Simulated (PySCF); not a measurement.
Isomers of C3H4O. Isolated molecules, 0 K electronic values unless said otherwise. One relaxed conformer stands for each flexible species; it need not be the lowest. Strings in code marks are SMILES.

A: `CC1=CO1`
B: `C#COC`
C: `CC#CO`
D: `C=C=CO`
E: `C(C#C)O`
F: `CC=C=O`

**Question.** Order them by HOMO (lowest first) at the level PBE-D3(BJ)/def2-TZVP // B3LYP-D3(BJ)/def2-TZVP (PySCF).

**Answer.** E (-6.49 eV), B (-5.75 eV), C (-5.44 eV), F (-5.38 eV), D (-5.33 eV), A (-4.26 eV)
